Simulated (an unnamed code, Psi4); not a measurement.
The unnamed-code input:
Input for the unnamed code:
```yaml
crystal:
  periodic: [false, false, false]
  atoms:
    - {symbol: C, position_ang: [2.15141678, -0.65506723, -0.06480777]}
    - {symbol: C, position_ang: [1.35685148, 0.62716029, -0.26658127]}
    - {symbol: O, position_ang: [0.02889544, 0.35421882, -0.71735808]}
    - {symbol: C, position_ang: [-0.88226257, 0.04545836, 0.21217527]}
    - {symbol: C, position_ang: [-2.21334633, -0.25876379, -0.42439659]}
    - {symbol: O, position_ang: [-0.65687015, 0.01512663, 1.39260035]}
    - {symbol: H, position_ang: [1.69987838, -1.25011924, 0.72520772]}
    - {symbol: H, position_ang: [2.16632352, -1.23748223, -0.98299917]}
    - {symbol: H, position_ang: [3.17123861, -0.41088774, 0.21820892]}
    - {symbol: H, position_ang: [1.30280230, 1.18978452, 0.67126083]}
    - {symbol: H, position_ang: [1.79999291, 1.24691162, -1.04878491]}
    - {symbol: H, position_ang: [-3.01450680, 0.02907698, 0.24983640]}
    - {symbol: H, position_ang: [-2.27598222, -1.33164331, -0.59766200]}
    - {symbol: H, position_ang: [-2.30190509, 0.25686981, -1.37534366]}
basis:
  gaussian:
    orbitals: STO-3G
magnetization: {spin_polarized: false}
correlation: {method: ccsd_t, electrons: outside_noble_gas}
accuracy: high
```

Write the same job for Psi4.

One answer among several that fit: 
```
memory 2 GB

molecule mol {
0 1
  C     2.151417   -0.655067   -0.064808
  C     1.356851    0.627160   -0.266581
  O     0.028895    0.354219   -0.717358
  C    -0.882263    0.045458    0.212175
  C    -2.213346   -0.258764   -0.424397
  O    -0.656870    0.015127    1.392600
  H     1.699878   -1.250119    0.725208
  H     2.166324   -1.237482   -0.982999
  H     3.171239   -0.410888    0.218209
  H     1.302802    1.189785    0.671261
  H     1.799993    1.246912   -1.048785
  H    -3.014507    0.029077    0.249836
  H    -2.275982   -1.331643   -0.597662
  H    -2.301905    0.256870   -1.375344
}

set basis sto-3g
set reference rhf
set freeze_core true
set mp2_type conv
set scf_type pk
set puream true
set d_convergence 1e-8

energy('ccsd(t)')
print_variables()
```

Both were run: the unnamed code gave -302.350873 Eh and Psi4 -302.350873 Eh, 0.000 mEh apart.
